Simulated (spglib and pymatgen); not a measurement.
## CaAl2SiO6 structure problem

Space group P2₁/c (No. 14); a = 9.712 Å, b = 8.759 Å, c = 5.330 Å, α = 90.00°, β = 105.11°, γ = 90.00°

```
atom  site  symmetry       x       y       z
----  ----  --------  ------  ------  ------
Ca      4e         1  0.2323  0.0622  0.4845
Al      4e         1  0.0378  0.3471  0.3322
Al      4e         1  0.7566  0.1588  0.0167
Si      4e         1  0.4636  0.1537  0.1846
O       4e         1  0.1537  0.8302  0.2618
O       4e         1  0.1174  0.5223  0.2939
O       4e         1  0.1140  0.2263  0.1406
O       4e         1  0.6384  0.1656  0.2716
O       4e         1  0.6147  0.4908  0.3195
O       4e         1  0.4044  0.2585  0.3995
```

Primitive lattice vectors (Å):
```
 9.7124   0.0000   0.0000
 0.0000   8.7594   0.0000
-1.3890   0.0000   5.1456
```

Give the reciprocal lattice vectors (with 2π) and the volume of the Brillouin zone.

rows in 1/Å:
```
0.6469  0.0000  0.1746
0.0000  0.7173  0.0000
0.0000  0.0000  1.2211
```

Zone volume 0.5666 Å⁻³.

Reduce the Γ-centred 5×5×9 Monkhorst–Pack mesh by symmetry and time reversal: how many points are left?

69 of 225.

Coordinates from mp-1019583 of the Materials Project (computed, not measured). (spglib and pymatgen; tolerance 0.01 Å.)
